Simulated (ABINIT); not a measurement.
**ABINIT run on BaS (Fm-3m, 2 atoms in the cell): self-consistent single point**

Computed with PBE, norm-conserving pseudopotentials (PseudoDojo nc-sr-05 PBE standard) (plane waves; ABINIT 10.0.3).

Input as run:

```
# BaS, PseudoDojo nc-sr-05 PBE standard
pp_dirpath "./"
pseudos "Ba.upf, S.upf"
acell 3*1.0 Angstrom
rprim
        -0.0000000000    3.1950000000    3.1950000000
         3.1950000000    0.0000000000    3.1950000000
         3.1950000000    3.1950000000   -0.0000000000
natom 2
ntypat 2
znucl 56 16
typat 1 2
xred
         0.0000000000    0.0000000000    0.0000000000
         0.5000000000    0.5000000000    0.5000000000
ecut 28
occopt 3
tsmear 0.01 eV
nband 13
kptopt 1
ngkpt 7 7 7
nshiftk 1
shiftk 0 0 0
nstep 50
tolvrs 1.0e-10
prtwf 0
prtden 0
prtvol 1
enunit 2
```

The program printed (abridged):

```
 Symmetries : space group Fm -3 m (#225); Bravais cF (face-center cubic)

 -outvars: echo values of preprocessed input variables --------
            acell      1.8897261329E+00  1.8897261329E+00  1.8897261329E+00 Bohr
             ecut      2.80000000E+01 Hartree
           enunit           2
              ixc     -101130
         kptrlatt        7    0    0      0    7    0      0    0    7
          kptrlen      5.97699330E+01
            natom           2
            nband          13
            ngfft          45      45      45
             nkpt          20
            nstep          50
             nsym          48
           ntypat           2
           occopt           3
            rprim     -0.0000000000E+00  3.1950000000E+00  3.1950000000E+00
                       3.1950000000E+00  0.0000000000E+00  3.1950000000E+00
                       3.1950000000E+00  3.1950000000E+00 -0.0000000000E+00
          spgroup         225
           tolvrs      1.00000000E-10
           tsmear      3.67493254E-04 Hartree
            typat      1  2
             xred      0.0000000000E+00  0.0000000000E+00  0.0000000000E+00
                       5.0000000000E-01  5.0000000000E-01  5.0000000000E-01
            znucl       56.00000   16.00000

== DATASET  1 ==================================================================

 Real(R)+Recip(G) space primitive vectors, cartesian coordinates (Bohr,Bohr^-1):
 R(1)=  0.0000000  6.0376750  6.0376750  G(1)= -0.0828133  0.0828133  0.0828133
 R(2)=  6.0376750  0.0000000  6.0376750  G(2)=  0.0828133 -0.0828133  0.0828133
 R(3)=  6.0376750  6.0376750  0.0000000  G(3)=  0.0828133  0.0828133 -0.0828133
 Unit cell volume ucvol=  4.4018900E+02 bohr^3
 Angles (23,13,12)=  6.00000000E+01  6.00000000E+01  6.00000000E+01 degrees

 getcut: wavevector=  0.0000  0.0000  0.0000  ngfft=  45  45  45
         ecut(hartree)=     28.000   => boxcut(ratio)=   2.16334

12 -101130 3 -1 1950                          pspcod,pspxc,lmax,lloc,mmax
     nproj     2     2     2     2

12 -101130 2 -1 1148                          pspcod,pspxc,lmax,lloc,mmax
     nproj     2     2     2     0

   5.15399596E+02                                ecore*ucvol(ha*bohr**3)

_setup2: Arith. and geom. avg. npw (full set) are    3114.009    3113.992

--- !BeginCycle
solver: {iscf: 7, nstep: 50, nline: 4, wfoptalg: 0, }
tolerances: {tolvrs: 1.00E-10, }
...

     iter   Etot(hartree)      deltaE(h)  residm     vres2
 ETOT  1  -39.119756197650    -3.912E+01 3.473E-02 2.195E+02
 ETOT  2  -39.153131188330    -3.337E-02 5.293E-03 3.814E+01
 ETOT  3  -39.158506642818    -5.375E-03 2.331E-03 2.100E-01
 ETOT  4  -39.158534995221    -2.835E-05 2.068E-03 9.070E-03
 ETOT  5  -39.158537203879    -2.209E-06 9.479E-04 2.244E-03
 ETOT  6  -39.158537571234    -3.674E-07 9.029E-04 1.905E-04
   [... 4 lines left out ...]
 ETOT 11  -39.158537639687    -1.138E-10 2.035E-04 3.604E-07
 ETOT 12  -39.158537639724    -3.655E-11 2.488E-04 8.634E-08
 ETOT 13  -39.158537639728    -3.730E-12 9.755E-05 6.312E-08
 ETOT 14  -39.158537639735    -7.297E-12 1.097E-04 5.314E-09
 ETOT 15  -39.158537639735    -9.237E-14 4.446E-05 2.379E-11

 At SCF step   15       vres2   =  2.38E-11 < tolvrs=  1.00E-10 =>converged.

 Cartesian components of stress tensor (hartree/bohr^3)
  sigma(1 1)= -2.46112656E-05  sigma(3 2)=  0.00000000E+00
  sigma(2 2)= -2.46112656E-05  sigma(3 1)=  0.00000000E+00
  sigma(3 3)= -2.46112656E-05  sigma(2 1)=  0.00000000E+00

 ----iterations are completed or convergence reached----

 reduced coordinates (array xred) for    2 atoms
       0.000000000000      0.000000000000      0.000000000000
       0.500000000000      0.500000000000      0.500000000000
 cartesian forces (eV/Angstrom) at end:
    1     -0.00000000000000    -0.00000000000000    -0.00000000000000
    2     -0.00000000000000    -0.00000000000000    -0.00000000000000
 frms,max,avg= 0.0000000E+00 0.0000000E+00   0.000E+00  0.000E+00  0.000E+00 e/A
 length scales=  1.889726132886  1.889726132886  1.889726132886 bohr
              =  1.000000000000  1.000000000000  1.000000000000 angstroms
 Fermi (or HOMO) energy (hartree) =   0.21177   Average Vxc (hartree)=  -0.32304
 Eigenvalues (hartree) for nkpt=  20  k points:
 kpt#   1, nband= 13, wtk=  0.00292, kpt=  0.0000  0.0000  0.0000 (reduced coord)
  -0.81330   -0.26386   -0.26386   -0.26386   -0.23715    0.14098    0.14098    0.14098
   0.27621    0.28686    0.28686    0.28686    0.32070
      occupation numbers for kpt#   1
   2.00000    2.00000    2.00000    2.00000    2.00000    2.00000    2.00000    2.00000
   0.00000    0.00000    0.00000    0.00000    0.00000
 prteigrs : prtvol=0 or 1, do not print more k-points.

 Fermi (or HOMO) energy (eV) =   5.76267   Average Vxc (eV)=  -8.79030
 Eigenvalues (   eV  ) for nkpt=  20  k points:
 kpt#   1, nband= 13, wtk=  0.00292, kpt=  0.0000  0.0000  0.0000 (reduced coord)
 -22.13103   -7.18004   -7.18004   -7.18004   -6.45315    3.83637    3.83637    3.83637
   7.51608    7.80579    7.80579    7.80579    8.72663
 prteigrs : prtvol=0 or 1, do not print more k-points.

--- !EnergyTerms
comment             : Components of total free energy in Hartree
kinetic             :  1.04482350358105E+01
hartree             :  4.60827562226828E+00
xc                  : -9.77661544910914E+00
Ewald energy        : -3.12334296289385E+01
psp_core            :  1.17085976902101E+00
local_psp           : -1.97388405477375E+01
non_local_psp       :  5.36297755895039E+00
internal            : -3.91585376397351E+01
'-kT*entropy'       :  2.50878584706553E-16
total_energy        : -3.91585376397351E+01
total_energy_eV     : -1.06555799911109E+03
band_energy         : -3.02572555576178E+00
...

-Cartesian components of stress tensor (GPa)         [Pressure=  7.2409E-01 GPa]
- sigma(1 1)= -7.24088310E-01  sigma(3 2)=  0.00000000E+00
- sigma(2 2)= -7.24088310E-01  sigma(3 1)=  0.00000000E+00
- sigma(3 3)= -7.24088310E-01  sigma(2 1)=  0.00000000E+00

 Calculation completed.
```

The run converged in 15 iterations.

The starting cell has typed, rounded lattice constants, without a prior relaxation at this level.

Cost on one core of a shared machine: roughly 60 s.
